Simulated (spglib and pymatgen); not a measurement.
ZrCoGe in Pnma

Space group Pnma (No. 62); a = 6.5283 Å, b = 4.0321 Å, c = 7.0987 Å, α = β = γ = 90.00°

```
atom  site  symmetry       x       y       z
----  ----  --------  ------  ------  ------
Zr      4c       .m.  0.4981  0.2500  0.2957
Co      4c       .m.  0.1525  0.2500  0.5654
Ge      4c       .m.  0.2214  0.7500  0.3965
```

Question: Do the factor-group analysis of the Γ-point phonons.

Answer: Point group mmm, 12 atoms in the primitive cell, 36 modes. Γ = 6Ag + 3B1g + 6B2g + 3B3g + 3Au + 6B1u + 3B2u + 6B3u. Acoustic: B1u + B2u + B3u. IR active: 5B1u + 2B2u + 5B3u. Raman active: 6Ag + 3B1g + 6B2g + 3B3g. Silent: 3Au. (Labels as in phonopy's character tables, standard setting.)

Coordinates from mp-1103148 of the Materials Project (computed, not measured). Worked out with spglib and pymatgen to 0.01 Å.
